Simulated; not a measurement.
zinc-blende BN, cell B32N32, at 600 K and a fixed volume of 5.95 Å³/atom (total pressure 5.2 GPa in the classical run, on this k-sampling). All values below come from PBE (plane waves, PAW). k-points: Γ only. The nuclei were sampled twice by Langevin dynamics: as classical particles (1.8 ps), and as quantum particles by path-integral MD with a ring of 6 beads (1.0 ps). The classical run's thermal shifts were scaled from its mean of 608 K to the target. k_BT = 51.7 meV.

| quantity | classical nuclei | quantum nuclei |
|---|---|---|
| kinetic energy of the nuclei (meV/atom) | 78 | 103 |
| potential energy above the static lattice (meV/atom) | 77 ± 1 | 104 ± 1 |
| pressure above the static lattice's (GPa) | 4.16 ± 0.04 | 5.74 ± 0.03 |
| U_iso of B (mean-square displacement along one axis) | 0.0022 Å² | 0.0028 Å² |
| U_iso of N (mean-square displacement along one axis) | 0.0019 Å² | 0.0024 Å² |
| B-N bond: mean and spread (Å) | 1.572, 0.052 | 1.572, 0.061 |
| shift of the gap at the cell's Γ point from the static lattice (meV) | -460 | -620 |

Quantum less classical: total energy +52 ± 1 meV/atom, pressure +1.58 ± 0.05 GPa. The beads spread about their centres by 0.04 Å (B), 0.04 Å (N) rms. Sizes and k-sampling are small, so the differences are more reliable than the absolute values.

The quantum run took very roughly 23 core-hours, the classical one very roughly 5 core-hours.
